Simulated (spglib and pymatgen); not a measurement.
# Sm2Pd2Pb: a form to analyse

```yaml
crystal:
  lattice:
    - [7.92687, 0.00000, 0.00000]
    - [0.00000, 7.92687, 0.00000]
    - [0.00000, 0.00000, 3.73313]
  atoms:
    - { symbol: Sm, position: [0.32507, 0.82507, 0.50000] }
    - { symbol: Sm, position: [0.67493, 0.17493, 0.50000] }
    - { symbol: Sm, position: [0.17493, 0.32507, 0.50000] }
    - { symbol: Sm, position: [0.82507, 0.67493, 0.50000] }
    - { symbol: Pd, position: [0.12365, 0.62365, 0.00000] }
    - { symbol: Pd, position: [0.87635, 0.37635, 0.00000] }
    - { symbol: Pd, position: [0.37635, 0.12365, 0.00000] }
    - { symbol: Pd, position: [0.62365, 0.87635, 0.00000] }
    - { symbol: Pb, position: [0.00000, 0.00000, 0.00000] }
    - { symbol: Pb, position: [0.50000, 0.50000, 0.00000] }
```

Task: Write the same structure as an XYZ file.

Result: 
```xyz
10
Lattice="7.9269 0.0000 0.0000 0.0000 7.9269 0.0000 0.0000 0.0000 3.7331" Properties=species:S:1:pos:R:3 pbc="T T T"
Sm     2.5768     6.5402     1.8666
Sm     5.3501     1.3866     1.8666
Sm     1.3866     2.5768     1.8666
Sm     6.5402     5.3501     1.8666
Pd     0.9802     4.9436     0.0000
Pd     6.9467     2.9833     0.0000
Pd     2.9833     0.9802     0.0000
Pd     4.9436     6.9467     0.0000
Pb     0.0000     0.0000     0.0000
Pb     3.9634     3.9634     0.0000
```

Coordinates from mp-672272 of the Materials Project (computed, not measured). Worked out with spglib and pymatgen to 0.01 Å.
